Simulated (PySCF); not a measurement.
Gas-phase reaction: SnI4 → SnI2 + I2

Method: PySCF energies plus ideal-gas RRHO corrections (1 bar). † marks an energy on the PBE0/def2-TZVP geometry and frequencies. All species are closed-shell singlets. I, Sn: scalar-relativistic def2 core potential, no spin-orbit coupling.

PBE/def2-TZVP† gives ΔH°(298 K) = 139 kJ.

Question: What do ωB97M-V/def2-TZVP†, BLYP/def2-TZVP†, ωB97X-V/def2-TZVP† give?

Answer: ωB97M-V/def2-TZVP†: 176 kJ; BLYP/def2-TZVP†: 100 kJ; ωB97X-V/def2-TZVP†: 185 kJ. For scale, ΔH°(298 K) is 139 kJ at this level, 176 kJ at ωB97M-V/def2-TZVP†, and runs from 24 to 211 kJ over the 17 levels computed.
